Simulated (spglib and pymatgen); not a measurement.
**LaCeN$_{2}$ in R-3m**

Space group R-3m, hexagonal axes (No. 166); a = 3.654 Å, b = 3.654 Å, c = 17.981 Å, α = 90.00°, β = 90.00°, γ = 120.00°

| atom | site | symmetry | x | y | z |
|---|---|---|---|---|---|
| La | 3b | -3m | 0.0000 | 0.0000 | 0.5000 |
| Ce | 3a | -3m | 0.0000 | 0.0000 | 0.0000 |
| N | 6c | 3m | 0.0000 | 0.0000 | 0.2559 |

List all atoms of the conventional cell.

12 atoms, in fractional coordinates:

```tsv
atom	x	y	z
La	0.0000	0.0000	0.5000
La	0.3333	0.6667	0.1667
La	0.6667	0.3333	0.8333
Ce	0.0000	0.0000	0.0000
Ce	0.3333	0.6667	0.6667
Ce	0.6667	0.3333	0.3333
N	0.0000	0.0000	0.2559
N	0.0000	0.0000	0.7441
N	0.3333	0.6667	0.4108
N	0.3333	0.6667	0.9226
N	0.6667	0.3333	0.0774
N	0.6667	0.3333	0.5892
```

The structure is the DFT-relaxed one (GGA, GGA+U or r2SCAN) of Materials Project entry mp-1222918. Analysis: spglib and pymatgen, 0.01 Å.
